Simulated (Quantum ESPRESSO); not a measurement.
Quantum ESPRESSO run on RuSi (P1, 8 atoms in the cell): self-consistent single point.

Computed with PBE, GBRV 1.5 ultrasoft (PBE) pseudopotentials (plane waves; Quantum ESPRESSO).

The change in words: atoms moved at random. Reference geometry:
```xyz
8
Lattice="4.5961 0.0000 0.0000 0.0000 4.5961 0.0000 0.0000 0.0000 4.5961" Properties=species:S:1:pos:R:3 pbc="T T T"
Si     0.7446     1.5535     3.0426
Si     3.0426     0.7446     1.5535
Si     3.8516     3.8516     3.8516
Si     1.5535     3.0426     0.7446
Ru     4.0078     2.8864     1.7098
Ru     1.7098     4.0078     2.8864
Ru     0.5883     0.5883     0.5883
Ru     2.8864     1.7098     4.0078
```

Reference input (self-consistent single point, DFT, PBE, plane waves, GBRV 1.5 ultrasoft (PBE) pseudopotentials): ecutwfc = 40 Ry; ecutrho = 320 Ry; occupations = smearing; smearing = fd; degauss = 0.0036749 Ry; potentials = {Si: si_pbe_v1.uspp.F.UPF, Ru: ru_pbe_v1.2.uspp.F.UPF}; K_POINTS = automatic 7 7 7 0 0 0; conv_thr = 1e-09 Ry; mixing_beta = 0.7. This run's input differs from it in these lines:

```diff
@@ -26,10 +26,10 @@
 ATOMIC_POSITIONS crystal
-Si    0.1620000000    0.3380000000    0.6620000000
-Si    0.6620000000    0.1620000000    0.3380000000
-Si    0.8380000000    0.8380000000    0.8380000000
-Si    0.3380000000    0.6620000000    0.1620000000
-Ru    0.8720000000    0.6280000000    0.3720000000
-Ru    0.3720000000    0.8720000000    0.6280000000
-Ru    0.1280000000    0.1280000000    0.1280000000
-Ru    0.6280000000    0.3720000000    0.8720000000
+Si    0.1730000000    0.3450090000    0.6643600000
+Si    0.6561130000    0.1709180000    0.3449740000
+Si    0.8358490000    0.8416110000    0.8272920000
+Si    0.3435630000    0.6630550000    0.1625950000
+Ru    0.8766750000    0.6259330000    0.3646930000
+Ru    0.3712150000    0.8739410000    0.6372150000
+Ru    0.1194780000    0.1051150000    0.1306680000
+Ru    0.6241070000    0.3744170000    0.8682020000
 K_POINTS automatic
```

The program printed (abridged):

```
     Self-consistent Calculation

     iteration #  1     ecut=    40.00 Ry     beta= 0.70

     negative rho (up, down):  3.049E-01 0.000E+00

     total energy              =    -812.08549649 Ry
     estimated scf accuracy    <       6.77931730 Ry

     iteration #  2     ecut=    40.00 Ry     beta= 0.70

     negative rho (up, down):  2.998E-01 0.000E+00

     total energy              =    -812.52122984 Ry
     estimated scf accuracy    <      18.49893120 Ry

     iteration #  3     ecut=    40.00 Ry     beta= 0.70

     negative rho (up, down):  2.984E-01 0.000E+00

     total energy              =    -815.69806894 Ry
     estimated scf accuracy    <       0.04077556 Ry

   [... 11 blocks of this kind left out ...]

     iteration # 15     ecut=    40.00 Ry     beta= 0.70

     negative rho (up, down):  3.025E-01 0.000E+00

     total energy              =    -815.71931698 Ry
     estimated scf accuracy    <       0.00000002 Ry

     iteration # 16     ecut=    40.00 Ry     beta= 0.70

     negative rho (up, down):  3.025E-01 0.000E+00
     End of self-consistent calculation

     Number of k-points >= 100: set verbosity='high' to print the bands.

     the Fermi energy is    20.0180 ev

!    total energy              =    -815.71931698 Ry
     estimated scf accuracy    <          2.0E-10 Ry
     smearing contrib. (-TS)   =      -0.00072472 Ry
     internal energy E=F+TS    =    -815.71859227 Ry

     convergence has been achieved in  16 iterations

     negative rho (up, down):  3.025E-01 0.000E+00

     Forces acting on atoms (cartesian axes, Ry/au):

     atom    1 type  1   force =    -0.04782747   -0.00375750   -0.00405499
     atom    2 type  1   force =    -0.00194806   -0.02493781   -0.01222210
     atom    3 type  1   force =     0.00836453   -0.00752482    0.00821882
     atom    4 type  1   force =     0.00956438   -0.02229122    0.00646700
   [... lines left out ...]
     Total force =     0.161567     Total SCF correction =     0.000034
   [... lines left out ...]

     negative rho (up, down):  3.025E-01 0.000E+00
          total   stress  (Ry/bohr**3)                   (kbar)     P=      287.30
   0.00190437   0.00004728   0.00009601          280.14        6.96       14.12
   0.00004728   0.00212715   0.00007333            6.96      312.92       10.79
   0.00009601   0.00007333   0.00182761           14.12       10.79      268.85

   JOB DONE.
```

The run converged in 16 iterations. Against the reference run the free energy rises by 37.8 meV/atom, the pressure goes from 26.78 to 28.73 GPa and the largest force goes from 0.802 to 3.214 eV/Å.

The starting cell has typed, rounded lattice constants, without a prior relaxation at this level. Its lattice was rescaled by a random factor within 2.5 % of one. For this run, on top of that: atoms moved at random. Spin polarisation is off. With a pressure of about 29 GPa the cell is away from its equilibrium volume at this level. Forces in this geometry exceed 1 eV/Å.

Cost on one core of a shared machine: roughly 9 min.
